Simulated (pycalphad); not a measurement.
An equivalent pycalphad script:

```python
from pycalphad import Database, equilibrium, calculate, variables as v
import numpy as np
db = Database('COST507.tdb')
comps = ['AL', 'SN', 'ZN', 'VA']
phases = ['BCT_A5', 'FCC_A1', 'HCP_ZN', 'LIQUID']
eq = equilibrium(db, comps, phases, {v.X('SN'): 0.125, v.X('ZN'): 0.0233, v.T: np.arange(1100, 349, -20), v.P: 101325, v.N: 1}, output=['HM', 'SM'])
```

CALPHAD calculation (pycalphad, COST 507 light-alloy database (1999)), 1 atm. The database dates from 1999; later assessments differ in places, in temperatures and in the compounds included. Phase fractions are per mole of atoms.

Results at three of the temperatures:

```
T = 1100.00 K, P = 101325 Pa, N = 1 mol of atoms
G = -57515 J/mol, H = 35925 J/mol, S = 84.95 J/(mol K)  (SER reference)
chemical potentials (J/mol): Al -51266, Sn -92577, Zn -97857
phase             fraction      x(Al)      x(Sn)      x(Zn)
LIQUID              1.0000     0.8517     0.1250     0.0233
```

```
T = 1040.00 K, P = 101325 Pa, N = 1 mol of atoms
G = -52471 J/mol, H = 34047 J/mol, S = 83.19 J/(mol K)  (SER reference)
chemical potentials (J/mol): Al -46629, Sn -85182, Zn -90501
phase             fraction      x(Al)      x(Sn)      x(Zn)
LIQUID              1.0000     0.8517     0.1250     0.0233
```

```
T = 920.00 K, P = 101325 Pa, N = 1 mol of atoms
G = -42714 J/mol, H = 30292 J/mol, S = 79.35 J/(mol K)  (SER reference)
chemical potentials (J/mol): Al -37694, Sn -70692, Zn -76109
phase             fraction      x(Al)      x(Sn)      x(Zn)
LIQUID              1.0000     0.8517     0.1250     0.0233
```

Changes of the phase set, refined by bisection:

```tsv
T (K)	phases above	phases below
875.0	liquid	fcc + liquid
489.4	fcc + liquid	bct (Sn) + fcc + liquid
485.3	bct (Sn) + fcc + liquid	bct (Sn) + fcc
401.1	bct (Sn) + fcc	bct (Sn) + fcc + hcp (Zn)
```
